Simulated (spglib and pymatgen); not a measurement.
Space group P2₁/c (No. 14); a = 12.550 Å, b = 7.470 Å, c = 11.879 Å, α = 90.00°, β = 108.21°, γ = 90.00°

```tsv
atom	site	symmetry	x	y	z
K	4e	1	0.4019	0.0425	0.1420
K	4e	1	0.1826	0.5704	0.2340
K	4e	1	0.1816	0.0675	0.3861
Rh	2d	-1	0.5000	0.0000	0.5000
Rh	2a	-1	0.0000	0.0000	0.0000
Cl	4e	1	0.4075	0.2584	0.3987
Cl	4e	1	0.6242	0.3124	0.1397
Cl	4e	1	0.0004	0.3705	0.3189
Cl	4e	1	0.8527	0.1936	0.0056
Cl	4e	1	0.1402	0.2053	0.1033
Cl	4e	1	0.3829	0.4977	0.1210
```

Primitive lattice vectors (Å):
```
12.5499   0.0000   0.0000
 0.0000   7.4698   0.0000
-3.7112   0.0000  11.2843
```

Q: Give the reciprocal lattice vectors (with 2π) and the volume of the Brillouin zone.

A: rows in 1/Å:
```
0.5007  0.0000  0.1647
0.0000  0.8412  0.0000
0.0000  0.0000  0.5568
```

Zone volume 0.2345 Å⁻³.

Q: Reduce the Γ-centred 4×6×4 Monkhorst–Pack mesh by symmetry and time reversal: how many points are left?

A: 40 of 96.

Coordinates from mp-28837 of the Materials Project (computed, not measured). By spglib and pymatgen, symprec 0.01 Å.
